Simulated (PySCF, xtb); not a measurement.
Cl2GeH, SMILES [GeH]([Cl])[Cl] (connectivity only; charge and spin as stated), charge +1, multiplicity 1.

xtb with GFN2-xTB at its own geometry gives an orbital gap of 4.50 eV.

Coordinates come from a ωB97X-D3(BJ)/def2-TZVP optimisation. The spin state was assumed, not searched. The isomer is the one that the SMILES or the coordinates give; other isomers of the formula were not compared.

Question: What does ωB97X/def2-TZVPD (PySCF) give? (The exact figures need the calculation; the answer reports its results.)

Answer: gap 11.02 eV (levels -18.02 and -7.00 eV).
